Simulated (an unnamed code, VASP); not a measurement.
**Cross-check of InPCl2 (honeycomb InP sheet capped with Cl on both sides) between VASP and the unnamed code**

One calculation is typed for both programs; each brings its own data sets. How far apart do they land? Of the first pair: The structure shown is the start of the unnamed-code relaxation below; VASP solves that cell, so the two are compared at the walk's first step.

Program: the unnamed code. Level of theory: plane waves, with VASP 6.6.1 beside it; PBE. Results are calculated unless marked as measured.

### 1. The structure

The cell holds 4 atoms: 1 In, 1 P and 2 Cl. Cell: a = 4.322 Å, b = 4.322 Å, c = 18.130 Å, α = 90.0°, β = 90.0°, γ = 120.0°. As first built, before any earlier steps moved the atoms or strained the cell (in the runner's words): own sheet built from covalent radii; start for a relaxation. Vacuum lies along c.

### 2. The unnamed code: relaxation, PBE

The unnamed code runs on its default PAW (the set named soft_2) files.

The two programs are compared at the cell with which this relaxation starts, whose forces are those of its first step.

Input file input.yaml:

```yaml
crystal:
  lattice:
    - [4.3222734653, 0.0, 0.0]
    - [-2.1611367326, 3.743198623, 0.0]
    - [0.0, 0.0, 18.13]
  atoms:
    - { symbol: In, position: [0.3333333333, 0.6666666667, 0.5182948023] }
    - { symbol: P, position: [0.6666666667, 0.3333333333, 0.4742473837] }
    - { symbol: Cl, position: [0.3333333333, 0.6666666667, 0.6476548766] }
    - { symbol: Cl, position: [0.6666666667, 0.3333333333, 0.3598029374] }
kpoints:
  mp_grid: { grid: [6, 6, 1] }
scf:
  occupations: { method: fermi_dirac, width: 0.05 }
  max_iter: 100
hamiltonian:
  xc: pbe
relax:
  adjacent_minimum: "off"
  f_tol: 0.01
  max_steps: 60
  cell: { fix: [c, alpha, beta] }
```

Started as:

```console
$ dft run input.yaml --threads 4 --pin off --max-ram 10240MiB --backend cpu --events-out ev --progress --plain --runs-dir out
```

Numbers of over 12 decimals in the logs are rounded to 6 here.

What it wrote:

```text
Engine: dft, aarch64-unknown-linux-gnu
Pseudopotentials: kind: paw
Pseudopotential: In, paw, valence charge 13, recommended cutoff 420 eV (normal), In.paw
Pseudopotential: P, paw, valence charge 5, recommended cutoff 420 eV (normal), P.paw
Pseudopotential: Cl, paw, valence charge 7, recommended cutoff 420 eV (normal), Cl.paw
Functional definition: PBE
  parameter kappa = 0.804
  parameter beta = 0.066725
  exchange = pbe_x(kappa = kappa, mu = beta*pi^2/3)
  correlation = pbe_c(beta = beta)
Crystal: 4 atoms, lattice volume = 293.328 Å³
Basis set: ecut = 420 eV, 5731 PW (Γ), exchange–correlation on 60×60×250 points (8 copies of the dense FFT grid, shifted against one another)
Bands: 20, of which v1, the nominal top of the filled ones, is band 16 counted from 1 (15 counted from 0)
Symmetry: 6 space group operations
Space group: P3m1 (ITA 156), of the structure as read, at distance tolerance 6.6e-5 Å
k-points: 7 of 36 (time reversal used)
Non-local potential: In, projectors of the file, l = 0: 2, l = 1: 2, l = 2: 2, l = 3: 2
Non-local potential: P, projectors of the file, l = 0: 2, l = 1: 2, l = 2: 2
Non-local potential: Cl, projectors of the file, l = 0: 2, l = 1: 2, l = 2: 2
PAW form: soft (Blöchl's): semilocal exchange-correlation on the pseudo side does not see the compensation charge
PAW one-centre angular grid: In, 590 points (default); XC on 64 Gauss nodes
PAW one-centre angular grid: P, 110 points (default); XC on 64 Gauss nodes
PAW one-centre angular grid: Cl, 110 points (default); XC on 64 Gauss nodes
Initial density: superposition of atomic densities (neutral atoms: chi_scale 0, normalization atom), corrected by the library's trained network
Initial wavefunctions: pseudopotential atomic-orbital guess
Functional: x = pbe(κ = 0.804, μ = 0.219515), c = pbe(β = 0.066725)
SCF iter   1: F=—  HF=-8514.711429 eV  |F-HF|=—  |Δ(HF+E_count)|=         —  Δρ=1.67e-3  dr2=2.32e-2  ethr=1.77e-3  ⟨swp⟩=7.6  Hψ=882  notcnv=0
preconditioner: auto → Resta (q_TF=auto, 1.886 Å⁻¹)  ε∞=2.0  [insulator: Δε(μ)=1.047 eV  Ē_g=12.083 eV  σ=0.050 eV  W_gap=1.00  n_scr=40 (ndim 8)  ℏωp=12.3 eV  f_vac=0.565  D(μ)=0.00/eV (n_scr^D=0)  ε∞_Penn≈2.0  vacuum switching on, ρ_ref=1.1e-2 e/Å³]
SCF iter   2: F=—  HF=-8514.707623 eV  |F-HF|=—  |Δ(HF+E_count)|=   3.81e-3  Δρ=7.24e-4  dr2=2.30e-3  ethr=7.24e-5  ⟨swp⟩=2.7  Hψ=280  notcnv=0
SCF iter   3: F=—  HF=-8514.707532 eV  |F-HF|=—  |Δ(HF+E_count)|=   9.10e-5  Δρ=3.30e-4  dr2=4.45e-4  ethr=7.20e-6  ⟨swp⟩=2.0  Hψ=194  notcnv=0
SCF iter   4: F=—  HF=-8514.707709 eV  |F-HF|=—  |Δ(HF+E_count)|=   1.77e-4  Δρ=1.45e-4  dr2=1.30e-4  ethr=1.39e-6  ⟨swp⟩=2.4  Hψ=211  notcnv=0
SCF iter   5: F=—  HF=-8514.707754 eV  |F-HF|=—  |Δ(HF+E_count)|=   4.46e-5  Δρ=4.54e-5  dr2=9.85e-6  ethr=4.07e-7  ⟨swp⟩=2.0  Hψ=192  notcnv=0
SCF iter   6: F=—  HF=-8514.707814 eV  |F-HF|=—  |Δ(HF+E_count)|=   6.02e-5  Δρ=1.63e-5  dr2=6.57e-7  ethr=3.08e-8  ⟨swp⟩=2.4  Hψ=228  notcnv=0
SCF iter   7: F=-8514.707815 eV  HF=-8514.707815 eV  |F-HF|=2.36e-8  |Δ(HF+E_count)|=   6.28e-7  Δρ=3.88e-6  dr2=6.93e-8  ethr=3.13e-10  ⟨swp⟩=5.4  Hψ=598  notcnv=0
SCF 1 converged in 7 iterations: F = -8514.707815 eV  dr2 = 6.93e-8
  greatest PAW one-centre occupation: 0.983 electrons in one spin orbital (limit 2), on the In atom at site 0 (counted from 0), in its partial waves of l = 2
relax step   1: F+E_penalty+E_count = -8514.70781469 eV  Δ(F+E_penalty+E_count) = +0.000e0 eV  max|allowed force component| = 1.434e-2 eV/Å  Δτ_max = 0.0000 Å  P = -0.010 GPa  Ω = 293.328 Å³  fix = [c, alpha, beta]  reactions: c -0.036 GPa  (7 SCF iters, dr2 threshold 1.00e-7 eV, accepted)
[...]
relax step   2: F+E_penalty+E_count = -8514.70781113 eV  Δ(F+E_penalty+E_count) = +3.559e-6 eV  max|allowed force component| = 4.793e-3 eV/Å  Δτ_max = 0.0025 Å  P = +0.004 GPa  Ω = 293.447 Å³  energy of the carried Pulay correction = -5.323e-6 eV  fix = [c, alpha, beta]  reactions: c +0.004 GPa  (5 SCF iters, dr2 threshold 1.28e-8 eV, accepted)
[...]
relax step   3: F+E_penalty+E_count = -8514.70781715 eV  Δ(F+E_penalty+E_count) = -6.020e-6 eV  max|allowed force component| = 4.823e-3 eV/Å  Δτ_max = 0.0000 Å  P = +0.004 GPa  Ω = 293.447 Å³  fix = [c, alpha, beta]  reactions: c +0.004 GPa  stress off target by 3.35e-3 GPa on what of the cell is left free  SCF on the basis re-selected at this cell (its energy is not comparable with the rows above)  (6 SCF iters)
basis re-selected at this cell: Δ(F+E_penalty+E_count) = -6.020e-6 eV, ΔP = +0.000 GPa vs the last step (what re-selecting the basis moved, of the pressure what is left beyond the Pulay correction that the steps carried, after the strain that the cell walked since its last selection, with what the two solves' SCF thresholds leave and, on support functions, any second-order correction that the steps lacked; it is no m [...]
SCF converged after 6 iterations
Free energy (F): -8514.707817 eV
Harris-Foulkes:  -8514.707817 eV  (|F-HF|=1.64e-11)
Internal energy: -8514.707815 eV  (E = F + TS)
E sigma→0 (E₀):  -8514.707816 eV
Entropy (-TS):   -0.000002 eV (-0.001 meV/atom)
Fermi energy:    -2.304802 eV
--- Per-component energies (eV) ---
  E_band       = -348.139487
  E_kinetic    = 632.519291
  E_local      = -9607.447316  (includes V_loc(G=0)·N_el)
  E_nonlocal   = 458.510134
  E_hartree    = 4437.599455
  E_xc         = -488.463025
  E_vxc        = -400.617409  (∫ρ·V_xc dr)
  E_paw        = -6043.838744  (= ΣΔE_a)
  E_vpaw       = -306.303499  (= ΣTr[D̂ρ^β])
  E_aug_tail   = 0.000210  (compensation charges beyond the density's cutoff)
  E_ewald      = 2096.412179
  E_smearing   = -0.000002  (= −TS)
  E_closure    = 0.000000  (closes the sum)
  Σ components = -8514.707817   (vs F -8514.707817, Δ=0.00e0)
--- Forces (eV/Å), atoms counted from 1 ---
  atom   1  In     0.00000000     0.00000000     0.00482315
  atom   2  P     -0.00000000    -0.00000000    -0.00463948
  atom   3  Cl     0.00000000     0.00000000     0.00433500
  atom   4  Cl     0.00000000     0.00000000    -0.00451838
  max |Σ_I F_I| component: 2.90e-7 eV/Å
--- Stress (GPa, compression-positive) ---
        0.003350      -0.000000       0.000000
       -0.000000       0.003350       0.000000
        0.000000       0.000000       0.003970
  P = ⅓ Tr σ = 0.0036 GPa (0.036 kbar)
--- Relaxed structure (2 steps of the walk, 2 accepted, 1 SCFs on fresh bases) ---
  F+E_penalty+E_count = -8514.70781715 eV   max|allowed force component| = 4.823e-3 eV/Å   (the final SCF, on the basis selected at the relaxed cell)
  cell:  # Å, volume = 293.4472 Å³
    - [4.323155, -2.887335669400325e-11, 0]
    - [-2.161577, 3.743962, 0]
    - [0, 0, 18.13]
  atoms:
    - { symbol: In, position: [0.333333, 0.666667, 0.518225] }
    - { symbol: P, position: [0.666667, 0.333333, 0.474346] }
    - { symbol: Cl, position: [0.333333, 0.666667, 0.647516] }
    - { symbol: Cl, position: [0.666667, 0.333333, 0.359913] }
```

Run time: 2.6 s. Hardware: 4 threads of Arm Neoverse V2, shared host; peak memory 0.52 GiB.

In the SCF lines HF is the Harris–Foulkes energy and dr2 the Hartree energy of the density residual, in eV; the loop may stop once dr2 is under the threshold and the program's other checks hold. Hψ counts applications of the Hamiltonian.

### 3. VASP: single point, PBE, start cell, pair 1

The same cell, functional, mesh and smearing now go to VASP, with its own data sets.

Lines of VASP's logs that name or quote its potential files are left out.

Input file INCAR:

```
SYSTEM = InPCl2
PREC = Accurate
ENCUT = 400
EDIFF = 1E-06
NELM = 120
ISMEAR = -1
SIGMA = 0.05
LREAL = .FALSE.
ALGO = Normal
GGA = PE
NBANDS = 22
LORBIT = 11
LWAVE = .FALSE.
LCHARG = .FALSE.
ISIF = 2
LASPH = .TRUE.
GGA_COMPAT = .FALSE.
EFERMI = MIDGAP
```

Input file POSCAR:

```
InPCl2
1.0
    4.3222730000      0.0000000000      0.0000000000
   -2.1611370000      3.7431990000      0.0000000000
    0.0000000000      0.0000000000     18.1300000000
In P Cl
1 1 2
Direct
    0.3333334105      0.6666666667      0.5182948152
    0.6666668209      0.3333333333      0.4742473800
    0.3333334105      0.6666666667      0.6476548814
    0.6666668209      0.3333333333      0.3598029233
```

Input file KPOINTS:

```
Automatic mesh
0
Gamma
6 6 1
0 0 0
```

Potentials, in the order of the species: In_d, P and Cl (PBE family, release 64).

Started as:

```console
$ mpirun -np 1 vasp_std
```

What it wrote:

```text
[banner, memory and clock lines left out]
running    1 mpi-ranks, on    1 nodes
 distrk:  each k-point on    1 cores,    1 groups
 distr:  one band on    1 cores,    1 groups

 POSCAR found type information on POSCAR InP Cl
 POSCAR found :  3 types and       4 ions
 LDA part: xc-table for (Slater+PW92), standard interpolation
 POSCAR, INCAR and KPOINTS ok, starting setup
 FFT: planning ... GRIDC
 FFT: planning ... GRID_SOFT
 FFT: planning ... GRID
 WAVECAR not read
 entering main loop
       N       E                     dE             d eps       ncg     rms          rms(c)
DAV:   1     0.247895049951E+03    0.24790E+03   -0.11026E+04   316   0.955E+02
DAV:   2     0.185404111776E+02   -0.22935E+03   -0.22049E+03   406   0.251E+02
DAV:   3    -0.130548190384E+02   -0.31595E+02   -0.31167E+02   374   0.105E+02
DAV:   4    -0.144255252708E+02   -0.13707E+01   -0.13658E+01   414   0.306E+01
DAV:   5    -0.144531551776E+02   -0.27630E-01   -0.27622E-01   382   0.388E+00    0.965E+00
DAV:   6    -0.138874715272E+02    0.56568E+00   -0.73599E-01   498   0.132E+01    0.621E+00
DAV:   7    -0.138071472777E+02    0.80324E-01   -0.56488E-01   450   0.102E+01    0.131E+00
DAV:   8    -0.137961286373E+02    0.11019E-01   -0.15456E-01   480   0.475E+00    0.790E-01
DAV:   9    -0.137961194645E+02    0.91728E-05   -0.16726E-02   374   0.694E-01    0.422E-01
DAV:  10    -0.137957684702E+02    0.35099E-03   -0.20434E-03   472   0.902E-01    0.163E-01
DAV:  11    -0.137962019889E+02   -0.43352E-03   -0.18462E-03   424   0.381E-01    0.733E-02
DAV:  12    -0.137964455565E+02   -0.24357E-03   -0.14476E-04   412   0.785E-02    0.513E-02
DAV:  13    -0.137967457734E+02   -0.30022E-03   -0.83564E-05   432   0.112E-01    0.214E-02
DAV:  14    -0.137969737689E+02   -0.22800E-03   -0.62200E-05   418   0.563E-02    0.131E-02
DAV:  15    -0.137971040087E+02   -0.13024E-03   -0.24874E-05   356   0.256E-02    0.912E-03
DAV:  16    -0.137971877930E+02   -0.83784E-04   -0.79613E-06   306   0.188E-02    0.582E-03
DAV:  17    -0.137972594423E+02   -0.71649E-04   -0.64604E-06   288   0.157E-02    0.625E-03
DAV:  18    -0.137973350818E+02   -0.75640E-04   -0.67015E-06   288   0.999E-03    0.249E-03
DAV:  19    -0.137973575599E+02   -0.22478E-04   -0.11351E-06   324   0.412E-03    0.147E-03
DAV:  20    -0.137973688494E+02   -0.11290E-04   -0.39047E-07   258   0.320E-03    0.740E-04
DAV:  21    -0.137973729101E+02   -0.40607E-05   -0.24340E-07   244   0.218E-03    0.115E-03
DAV:  22    -0.137973734304E+02   -0.52028E-06   -0.45305E-08   250   0.161E-03
   1 F= -.13797373E+02 E0= -.13797372E+02  d E =-.234228E-05
```

Parts of OUTCAR (step 3):

```text
ion  position               nearest neighbor table
   1  0.333  0.667  0.518-   3 2.35   2 2.62   2 2.62   2 2.62
   2  0.667  0.333  0.474-   4 2.07   1 2.62   1 2.62   1 2.62
   3  0.333  0.667  0.648-   1 2.35
   4  0.667  0.333  0.360-   2 2.07

  LATTYP: Found a hexagonal cell.
 ALAT       =     4.3222730000
 C/A-ratio  =     4.1945522645

 Subroutine GETGRP returns: Found  6 space group operations
 (whereof  6 operations were pure point group operations)

The static configuration has the point symmetry C_3v.

 Found      7 irreducible k-points:

   k-points           NKPTS =      7   k-points in BZ     NKDIM =      7   number of bands    NBANDS=     22

   dimension x,y,z NGX =    28 NGY =   28 NGZ =  120
   dimension x,y,z NGXF=    56 NGYF=   56 NGZF=  240

   ENCUT  =  400.0 eV  29.40 Ry    5.42 a.u.   7.05  7.05 29.57*2*pi/ulx,y,z

   NELECT =      32.0000    total number of electrons

 k-points in reciprocal lattice and weights: Automatic mesh
   0.00000000  0.00000000  0.00000000       0.028
   0.16666667 -0.00000000  0.00000000       0.167
   0.33333333  0.00000000  0.00000000       0.167
   0.50000000 -0.00000000  0.00000000       0.083
   0.16666667  0.16666667  0.00000000       0.167
   0.33333333  0.16666667  0.00000000       0.333
   0.33333333  0.33333333  0.00000000       0.056

 average (electrostatic) potential at core
       1-103.9131       2 -92.0546       3 -97.2641       4 -99.0927

 E-fermi :  -2.8172

 k-point     1 :       0.0000    0.0000    0.0000
  band No.  band energies     occupation
    ...
     12      -5.9700      2.00000
     13      -4.2768      2.00000
     14      -4.2768      2.00000
     15      -3.3677      1.99997
     16      -3.3677      1.99997
     17      -2.3054      0.00007
     18      -1.0745      0.00000
     19       1.3439      0.00000
     20       1.3439      0.00000
     21       2.2013      0.00000
    ...

 k-point     2 :       0.1667   -0.0000    0.0000
  band No.  band energies     occupation
    ...
     12      -6.0933      2.00000
     13      -4.6557      2.00000
     14      -4.3745      2.00000
     15      -4.1467      2.00000
     16      -3.5468      2.00000
     17      -1.2154      0.00000
     18      -0.8988      0.00000
     19       1.1269      0.00000
     20       1.9759      0.00000
     21       2.4619      0.00000
    ...

 k-point     3 :       0.3333    0.0000    0.0000
  band No.  band energies     occupation
    ...
     12      -6.4282      2.00000
     13      -5.0877      2.00000
     14      -4.6098      2.00000
     15      -4.5819      2.00000
     16      -3.7889      2.00000
     17      -0.9586      0.00000
     18      -0.5142      0.00000
     19       1.4976      0.00000
     20       2.9901      0.00000
     21       3.1754      0.00000
    ...

  Total       -0.0386802     -0.0386802     -0.3416241      0.0000000     -0.0000000     -0.0000000
  in kB       -0.2112740     -0.2112741     -1.8659762      0.0000000     -0.0000000     -0.0000000
  external PRESSURE =      -0.7628414 kB  Pullay stress =       0.0000000 kB

  energy-cutoff  :      400.00
  volume of cell :      293.33
      direct lattice vectors                 reciprocal lattice vectors
     4.322273000  0.000000000  0.000000000     0.231359750  0.133575617  0.000000000
    -2.161137000  3.743199000  0.000000000     0.000000000  0.267151172  0.000000000
     0.000000000  0.000000000 18.130000000     0.000000000  0.000000000  0.055157198

 POSITION                                       TOTAL-FORCE (eV/Angst)
 -----------------------------------------------------------------------------------
      0.00000      2.49547      9.39668         0.000000      0.000000      0.029029
      2.16114      1.24773      8.59810         0.000000     -0.000000     -0.096879
      0.00000      2.49547     11.74198        -0.000000      0.000000     -0.029432
      2.16114      1.24773      6.52323        -0.000000     -0.000000      0.097281
 -----------------------------------------------------------------------------------
    total drift:                               -0.001347      0.000007     -0.000701

  FREE ENERGIE OF THE ION-ELECTRON SYSTEM (eV)
  ---------------------------------------------------
  free  energy   TOTEN  =       -13.7973734304 eV

  energy  without entropy=      -13.7973710881  energy(sigma->0) =      -13.79737226

 total charge
# of ion       s       p       d       tot
------------------------------------------
    1        0.814   0.692   9.912  11.418
    2        1.047   1.388   0.000   2.435
    3        1.606   3.481   0.000   5.088
    4        1.608   3.480   0.000   5.088
--------------------------------------------------
tot          5.075   9.041   9.912  24.028

[... 3 further parts left out ...]
```

### 4. Side by side

Known differences besides the potentials themselves: the cutoff is 420 eV in the unnamed code and 400 eV in VASP. Total energies have different zeros and are not compared.

Forces (eV/Å; atoms numbered as in POSCAR):

```tsv
atom	unnamed code x, y, z	VASP x, y, z
In1	0.000, 0.000, 0.010	0.000, 0.000, 0.029
P2	0.000, 0.000, 0.000	0.000, 0.000, -0.097
Cl3	0.000, 0.000, -0.014	0.000, 0.000, -0.029
Cl4	0.000, 0.000, 0.004	0.000, 0.000, 0.097
```

The forces differ by 39 meV/Å r.m.s., where the r.m.s. force is 0.005 eV/Å in the unnamed code and 0.041 eV/Å in VASP: the atoms lie near their places of rest in the unnamed code, so a percentage would say little (all taken over all components). Where the cell holds vacuum, a pressure given here is an average over it and none of the material.

### 5. The unnamed code: relaxation, PBE

This run makes the geometry at which the two programs are then compared.

The structure compared here is the end of the unnamed-code relaxation.

This is the run of step 2 again, met here at its other cell.

### 6. VASP: single point, PBE, cell relaxed in part, pair 2

The same cell, functional, mesh and smearing now go to VASP, with its own data sets.

Changes to INCAR since step 3:

```diff
@@ -2,3 +2,3 @@
 PREC = Accurate
-ENCUT = 400
+ENCUT = 500
 EDIFF = 1E-06
```

Input file POSCAR:

```
InPCl2
1.0
    4.3231548421      0.0000000000      0.0000000000
   -2.1615774210      3.7439619178      0.0000000000
    0.0000000000      0.0000000000     18.1300000000
In P Cl
1 1 2
Direct
    0.3333333333      0.6666666667      0.5182248942
    0.6666666667      0.3333333333      0.4743457362
    0.3333333333      0.6666666667      0.6475159973
    0.6666666667      0.3333333333      0.3599133723
```

KPOINTS is that of step 3.

Started as:

```console
$ mpirun -np 1 vasp_std
```

What it wrote:

```text
[... set-up lines as in an earlier step ...]
 entering main loop
       N       E                     dE             d eps       ncg     rms          rms(c)
DAV:   1     0.273989033570E+03    0.27399E+03   -0.12169E+04   308   0.113E+03
DAV:   2     0.227651113587E+02   -0.25122E+03   -0.24299E+03   442   0.263E+02
DAV:   3    -0.129145990599E+02   -0.35680E+02   -0.35272E+02   368   0.110E+02
DAV:   4    -0.143891388226E+02   -0.14745E+01   -0.14687E+01   394   0.325E+01
[...]
DAV:  20    -0.137973200427E+02   -0.55362E-05   -0.16543E-07   262   0.241E-03    0.749E-04
DAV:  21    -0.137973242200E+02   -0.41774E-05   -0.19535E-07   244   0.246E-03    0.745E-04
DAV:  22    -0.137973247463E+02   -0.52630E-06   -0.43076E-08   262   0.148E-03
   1 F= -.13797325E+02 E0= -.13797324E+02  d E =-.243143E-05
```

Hardware: 1 MPI rank of Intel Xeon 6975P-C (Granite Rapids), shared host.

Parts of OUTCAR (step 6):

```text
  Total       -0.0381418     -0.0381418     -0.2659729     -0.0000000      0.0000000     -0.0000000
  in kB       -0.2082486     -0.2082486     -1.4521714     -0.0000000      0.0000000     -0.0000000
  external PRESSURE =      -0.6228895 kB  Pullay stress =       0.0000000 kB

 POSITION                                       TOTAL-FORCE (eV/Angst)
 -----------------------------------------------------------------------------------
     -0.00000      2.49597      9.39542        -0.000000     -0.000000      0.026257
      2.16158      1.24799      8.59989         0.000000      0.000000     -0.102678
     -0.00000      2.49597     11.73947        -0.000000      0.000000     -0.012430
      2.16158      1.24799      6.52523         0.000000     -0.000000      0.088851
 -----------------------------------------------------------------------------------
    total drift:                                0.000000     -0.000000     -0.000054

  FREE ENERGIE OF THE ION-ELECTRON SYSTEM (eV)
  ---------------------------------------------------
  free  energy   TOTEN  =       -13.7973247463 eV

  energy  without entropy=      -13.7973223149  energy(sigma->0) =      -13.79732353

[... 1 part as in an earlier step ...]

[... 2 further parts left out ...]
[key lines of the parts left out:]
E-fermi :  -2.8229
```

[end of part 1 of 2]

[Lines on the potential files, build, host, timing and source positions are cut from VASP's logs without a mark.]

[Logs are printed without paths, hosts, clocks, repeated set-up lines and the standing remarks that a program may print on its own settings, such as how far it seeks lower states.]

[Hosts, paths, dates, database ids (printed as entryN), source tags and the programs' standing remarks are cut or masked in the printed files.]

[VASP runs that did not converge can be left out without a line of their own.]
